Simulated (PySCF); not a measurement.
Gas-phase reaction: 3 HF + C3H4 (propyne) → CHF + 2 CH3F

Method: PySCF energies plus ideal-gas RRHO corrections (1 bar). † marks an energy on the PBE0/def2-TZVP geometry and frequencies. MP2 freezes the core. All species are closed-shell singlets. B3LYP is the form with VWN-RPA correlation. CHF: computed as isolated molecules; such fragments, hydroxides, amides, oligomers or adducts are transient or little studied in the gas. MP2 isn't extrapolated to the basis-set limit.

MP2/def2-SVP† gives ΔH°(298 K) = 301 kJ.

Question: What do r2SCAN/def2-TZVP†, B3LYP/def2-TZVP†, LDA/def2-TZVP† give?

Answer: r2SCAN/def2-TZVP†: 264 kJ; B3LYP/def2-TZVP†: 256 kJ; LDA/def2-TZVP†: 268 kJ. For scale, ΔH°(298 K) is 301 kJ at this level, 257 kJ at ωB97M-V/def2-TZVP†, and runs from 114 to 345 kJ over the 20 levels computed.
